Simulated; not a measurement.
**Short convergence ladders for Pt3Ti (P4mm, 4 atoms in the cell)**

```
CELL_PARAMETERS angstrom
      3.93960     0.00000     0.00000
      0.00000     3.93960     0.00000
      0.00000     0.00000     3.93960
ATOMIC_POSITIONS crystal
  Ti 0.00000 0.00000 0.01269
  Pt 0.00000 0.50000 0.50000
  Pt 0.50000 0.00000 0.50000
  Pt 0.50000 0.50000 0.00000
```

Base method: PBE, PAW files (plane waves).

Base settings: basis.ecutwfc = 420 eV; kpoints.mp_grid.grid = 8 8 8; hamiltonian.xc = pbe; hamiltonian.pseudopotentials = {kind: paw} (the program's default PAW files); scf.occupations.method = gaussian; scf.occupations.width = 0.1 eV.

**The width of Gaussian smearing**

In this ladder: kpoints.mp_grid.grid = 13 13 13.

Narrow widths need finer meshes than wide ones, so the last steps can hold mesh noise.

```tsv
scf.occupations.width	free energy less the last step's (meV/atom)	energy extrapolated to zero width less the last step's (meV/atom)
1 eV	-151.94	23.09
0.5 eV	-29.52	6.26
0.3 eV	-8.37	1.81
0.2 eV	-3.10	0.47
0.1 eV	-0.56	0.04
0.05 eV	0.00	0.00
```

Widest scf.occupations.width that holds the energy extrapolated to zero width within 1 meV/atom of the last step, with all finer ones: 0.2 eV; the step before is off by 1.8 meV/atom.

Widest scf.occupations.width that holds the free energy within 2 meV/atom of the last step, with all finer ones: 0.1 eV; the step before is off by 3.1 meV/atom.

The extrapolation to zero width removes most of the smearing's effect on the energy.

**The width of cold smearing**

In this ladder: kpoints.mp_grid.grid = 13 13 13; scf.occupations.method = cold.

Narrow widths need finer meshes than wide ones, so the last steps can hold mesh noise.

```tsv
scf.occupations.width	free energy less the last step's (meV/atom)
0.5 eV	1.67
0.3 eV	0.31
0.2 eV	-0.11
0.1 eV	-0.01
0.05 eV	0.00
```

Widest scf.occupations.width that holds the free energy within 0.5 meV/atom of the last step, with all finer ones: 0.3 eV; the step before is off by 1.7 meV/atom.

On the base run: the starting cell has typed, rounded lattice constants, without a prior relaxation at this level. Its lattice was rescaled by up to half a per cent. One atom was moved a little off its site on purpose. Spin polarisation is off.

Keys are those of the program.
